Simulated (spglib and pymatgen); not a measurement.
# MnAsPd in P-62m

```cif
data_As3Mn3Pd3
_chemical_formula_sum 'Mn3 As3 Pd3'
_space_group_name_H-M_alt 'P-62m'
_space_group_IT_number 189
_space_group_name_Hall 'P -6 -2'
_cell_length_a 6.67425
_cell_length_b 6.67425
_cell_length_c 3.75153
_cell_angle_alpha 90.000
_cell_angle_beta 90.000
_cell_angle_gamma 120.000
loop_
_atom_site_label
_atom_site_type_symbol
_atom_site_symmetry_multiplicity
_atom_site_Wyckoff_symbol
_atom_site_fract_x
_atom_site_fract_y
_atom_site_fract_z
_atom_site_occupancy
Mn1 Mn 3 g 0.40794 0.40794 0.50000 1
As1 As 2 c 0.33333 0.66667 0.00000 1
As2 As 1 b 0.00000 0.00000 0.50000 1
Pd1 Pd 3 f 0.00000 0.26177 0.00000 1
```

Do the factor-group analysis of the Γ-point phonons.

Point group -6m2, 9 atoms in the primitive cell, 27 modes. Γ = 2A1' + 2A2' + 7E' + A1'' + 4A2'' + 2E''. Acoustic: E' + A2''. IR active: 6E' + 3A2''. Raman active: 2A1' + 6E' + 2E''. Silent: 2A2' + A1''. (Labels as in phonopy's character tables, standard setting.)

Can this crystal be polar, piezoelectric or chiral, and how many independent tensor components has it?


```
Quantity                                                                               Result
------------------------  -------------------------------------------------------------------
Point group                                                                              -6m2
Centre of inversion                                                                        no
Chiral (Sohncke) group                                                                     no
Spontaneous polarisation                                                            forbidden
Dielectric tensor                                       2 independent; non-zero ε11, ε22, ε33
Piezoelectric tensor                                    1 independent; non-zero d11, d12, d26
Elastic tensor            5 independent; non-zero C11, C12, C13, C22, C23, C33, C44, C55, C66
```

(Cartesian frame: a along x, b in the xy plane; Voigt indices.)

Structure: Materials Project mp-1079035, relaxed with DFT. Analysis: spglib and pymatgen, 0.01 Å.
